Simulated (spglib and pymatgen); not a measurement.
Simulated powder pattern, Co Kα, λ = 1.79026 Å (kinematic, ideal powder, no thermal factors, no anomalous dispersion; the 14 strongest lines at most, above 1 %, up to 2θ = 90°):

```
2θ (°)  I/Imax (%)
------  ----------
20.95           17
24.06           49
29.25           61
29.67           24
29.70           81
32.28          100
36.25           52
42.53           25
44.11           36
52.15           17
52.55           39
52.99           19
61.61           24
70.40           20
```

Question: Pick the candidate that matches the pattern.
A) CsFe2S3, Cmcm (No. 63), a = 9.5182 Å, b = 11.9212 Å, c = 5.5266 Å, α = β = γ = 90.00°
B) Ti2FeS4, C2/m (No. 12), a = 12.8506 Å, b = 3.3622 Å, c = 5.9079 Å, α = γ = 90.00°, β = 116.87°
C) CsFeS2, Immm (No. 71), a = 5.3962 Å, b = 7.0904 Å, c = 12.0392 Å, α = β = γ = 90.00°
D) K(FeS)2, I4/mmm (No. 139), a = b = 3.6467 Å, c = 12.6501 Å, α = β = γ = 90.00°

Answer: C, CsFeS2, Immm (No. 71), a = 5.3962 Å, b = 7.0904 Å, c = 12.0392 Å, α = β = γ = 90.00°

Other candidates: CsFe2S3, DFT-relaxed, Materials Project mp-542475; Ti2FeS4, DFT-relaxed, Materials Project mp-9942; K(FeS)2, DFT-relaxed, Materials Project mp-1070151.

Coordinates from mp-505632 of the Materials Project (computed, not measured). By spglib and pymatgen, symprec 0.01 Å.
